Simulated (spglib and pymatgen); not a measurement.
**DyH$_{3}$O$_{3}$: a form to analyse**

An unreduced description of a crystal follows.

```
DyH3O3
1.0
    2.43921    -6.59322     1.43197
    0.49237     2.57301     2.35212
   -9.61074     2.21947    -5.68592
Dy H O
2 6 6
Direct
  0.57079   0.13272   0.59883
  0.57079   0.96606   0.93217
  0.98329   0.84778   0.40139
  0.15829   0.25100   0.12961
  0.56596   0.65384   0.12478
  0.57562   0.44494   0.40622
  0.15346   0.60545   0.98889
  0.98812   0.49333   0.54211
  0.79707   0.94136   0.18119
  0.34451   0.15742   0.34981
  0.86530   0.78331   0.95491
  0.09158   0.42528   0.87060
  0.05000   0.67350   0.66040
  0.27628   0.31547   0.57609
```

Problem. What is the symmetry of this crystal? Give space group, standard cell and sites.

Solution. Hexagonal, point group 6/m, Pearson symbol hP14; the primitive cell holds 14 atoms. Sites, in one of the equivalent choices of origin:

Space group P6₃/m (No. 176); a = b = 6.2510 Å, c = 3.5207 Å, α = β = 90.00°, γ = 120.00°

```json
[
 {"atom": "Dy", "site": "2c", "symmetry": "-6..", "x": "0.3333", "y": "0.6667", "z": "0.2500"},
 {"atom": "H", "site": "6h", "symmetry": "m..", "x": "0.2766", "y": "0.1359", "z": "0.2500"},
 {"atom": "O", "site": "6h", "symmetry": "m..", "x": "0.3949", "y": "0.3106", "z": "0.2500"}
]
```

Coordinates from mp-24074 of the Materials Project (computed, not measured). (spglib and pymatgen; tolerance 0.01 Å.)
